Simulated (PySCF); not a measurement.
Gas-phase reaction: B(CH3)3 + 2 BH2 ⇌ 3 BH3 + C3H4 (propyne)

Computed with PySCF and rigid-rotor harmonic-oscillator thermochemistry at 1 bar. S°(298 K) at PBE0/def2-TZVP differs from the NASA 1993 table for BH2 (+14 J/mol/K); whether the harmonic model or the table's entry is off was not settled. † marks an energy on the PBE0/def2-TZVP geometry and frequencies; other levels use their own. 6-31G* has spherical d functions here. Open shells (unrestricted): BH2 (multiplicity 2); the rest are closed-shell singlets. Methyl groups turn as free rotors in B(CH3)3. The harmonic model lacks anharmonicity and excited electronic states, which grow with temperature; levels with a mode under 35 cm⁻¹ are left out.

ΔH° and ΔS° at 298 K: BLYP/def2-TZVP† -68 kJ, 106 J/K; HF/6-31G* 6 kJ, 105 J/K; PBE0/def2-SVP† 29 kJ, 106 J/K; LDA/def2-TZVP† 24 kJ, 106 J/K; ωB97X-V/def2-TZVP† -29 kJ, 106 J/K.

Q: With the heat capacities included, give log10 K (1 bar) at 500, 1200, 1400, 1800, 2500 K from BLYP/def2-TZVP†, HF/6-31G*, PBE0/def2-SVP†, LDA/def2-TZVP†, ωB97X-V/def2-TZVP†.

A: 
```csv
T (K),BLYP/def2-TZVP†,HF/6-31G*,PBE0/def2-SVP†,LDA/def2-TZVP†,ωB97X-V/def2-TZVP†
500,12.7,4.9,2.5,3.1,8.6
1200,8.6,5.3,4.3,4.6,6.8
1400,8.1,5.4,4.5,4.7,6.7
1800,7.6,5.4,4.7,4.9,6.4
2500,7.0,5.5,5.0,5.1,6.2
```
